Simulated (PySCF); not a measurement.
Gas-phase reaction: 2 (CH3)3SiF + 3 C2H2 (acetylene) → 2 SiH2F + 4 C3H5 (allyl)

Method: PySCF energies plus ideal-gas RRHO corrections (1 bar). † marks an energy on the PBE0/def2-TZVP geometry and frequencies; other levels use their own. MP2 freezes the core. 6-31G* has spherical d functions here. Open shells (unrestricted): SiH2F (multiplicity 2), C3H5 (allyl) (multiplicity 2); the rest are closed-shell singlets. B3LYP is the form with VWN-RPA correlation. SiH2F: computed as isolated molecules; such fragments, hydroxides, amides, oligomers or adducts are transient or little studied in the gas. MP2 isn't extrapolated to the basis-set limit. Warning, spin contamination: C3H5 (allyl) (HF/def2-TZVP†, MP2/def2-TZVPP†).

```json
[
 {"level": "B3LYP/6-31G*", "ΔH°(298 K), kJ": "…"},
 {"level": "B3LYP/def2-TZVP†", "ΔH°(298 K), kJ": "623"},
 {"level": "HF/def2-TZVP†", "ΔH°(298 K), kJ": "351"},
 {"level": "MP2/def2-TZVPP†", "ΔH°(298 K), kJ": "…"},
 {"level": "PBE/def2-TZVP†", "ΔH°(298 K), kJ": "624"},
 {"level": "PBE0/def2-TZVP", "ΔH°(298 K), kJ": "622"},
 {"level": "r2SCAN/def2-TZVP†", "ΔH°(298 K), kJ": "…"},
 {"level": "LDA/def2-TZVP†", "ΔH°(298 K), kJ": "…"}
]
```

What belongs in the gaps?


- B3LYP/6-31G*, ΔH°(298 K), kJ: 598
- MP2/def2-TZVPP†, ΔH°(298 K), kJ: 902
- r2SCAN/def2-TZVP†, ΔH°(298 K), kJ: 596
- LDA/def2-TZVP†, ΔH°(298 K), kJ: 725
